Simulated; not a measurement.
# Energy per area of a face: (100) film, 3 layers, bare

Level of theory: PBE (plane waves to 420 eV, PAW).

Against the bulk crystal on the same in-plane k-mesh (and the ending's molecule); atoms relaxed in the symmetry of the start, in-plane lattice held, smallest surface cell. Spin was allowed only where a name says so.

Spin-orbit coupling is left out.

| material | energy per area (J/m²) |
|---|---|
| MgO (rock salt) | 0.89 |
| KBr (rock salt) | (withheld) |
| NaF (rock salt) | 0.27 |
| PbSe (rock salt) | 0.22 |
| SrO (rock salt) | 0.52 |
| CaO (rock salt) | (withheld) |
| TiC (rock salt), spin-polarised, net moment 0.0 μB | 1.68 |
| LiCl (rock salt) | 0.13 |
| PbS (rock salt) | 0.24 |

Problem. What belongs in the gaps?

Solution. 
- KBr (rock salt), energy per area (J/m²): 0.10
- CaO (rock salt), energy per area (J/m²): 0.65
